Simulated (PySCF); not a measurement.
Gas-phase reaction: 4 CH₃GeH₃ + 2 H = 4 GeH₄ + C₄H₁₀ (isobutane)

Computed with PySCF and rigid-rotor harmonic-oscillator thermochemistry at 1 bar. † marks an energy on the PBE0/def2-TZVP geometry and frequencies. MP2 freezes the core. Open shells (unrestricted): H (multiplicity 2); the rest are closed-shell singlets. B3LYP is the form with VWN-RPA correlation. Ge: all electrons, no relativistic terms. MP2 isn't extrapolated to the basis-set limit; its ΔH°(298 K) is -377.5 kJ in def2-SVP and -343.8 kJ in def2-TZVPP. The harmonic model lacks anharmonicity and excited electronic states, which grow with temperature; levels with a mode under 35 cm⁻¹ are left out. Internal rotation in CH₃GeH₃, C₄H₁₀ (isobutane) is treated as a harmonic vibration of one conformer, which makes the entropy rough.

ΔH° and ΔS° at 298 K: B3LYP/def2-TZVP† -397 kJ, -144 J/K; BLYP/def2-TZVP† -389 kJ, -144 J/K; MP2/def2-SVP† -377 kJ, -144 J/K.

Task: With the heat capacities included, give log10 K (1 bar) at 500, 800, 1200, 1400, 2000 K from B3LYP/def2-TZVP†, BLYP/def2-TZVP†, MP2/def2-SVP†.

Result: 
| T (K) | B3LYP/def2-TZVP† | BLYP/def2-TZVP† | MP2/def2-SVP† |
|---|---|---|---|
| 500 | 33.7 | 32.8 | 31.6 |
| 800 | 17.6 | 17.1 | 16.3 |
| 1200 | 8.4 | 8.1 | 7.6 |
| 1400 | 5.8 | 5.5 | 5.1 |
| 2000 | 1.0 | 0.8 | 0.5 |
